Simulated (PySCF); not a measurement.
Si(H)2(vinyl)2 (C4H8Si), SMILES C=C[SiH2]C=C. The structure is a stationary point at PBE-D3(BJ)/def2-SVP. Other conformers were not sampled.

Computed equilibrium geometry at PBE-D3(BJ)/def2-SVP (PySCF confirms it by a frequency run) as bond lengths and angles, and its point group (one conformer of several):
point group C2.
Atoms: Si1 C2 C3 C4 C5 H6 H7 H8 H9 H10 H11 H12 H13. Bonded distances (Å): Si1–C2 1.881, Si1–C4 1.881, Si1–H6 1.508, Si1–H7 1.508, C2–C3 1.348, C2–H8 1.107, C3–H9 1.104, C3–H10 1.104, C4–C5 1.348, C4–H11 1.107, C5–H12 1.104, C5–H13 1.104. Bond angles (°): C2–Si1–C4 111.3, C2–Si1–H6 107.3, C2–Si1–H7 110.8, C4–Si1–H6 110.8, C4–Si1–H7 107.3, H6–Si1–H7 109.5, Si1–C2–C3 123.8, Si1–C2–H8 118.1, C3–C2–H8 118.2, C2–C3–H9 122.2, C2–C3–H10 121.7, H9–C3–H10 116.1, Si1–C4–C5 123.8, Si1–C4–H11 118.1, C5–C4–H11 118.2, C4–C5–H12 122.2, C4–C5–H13 121.7, H12–C5–H13 116.1.
Charge 0, spin multiplicity 1.
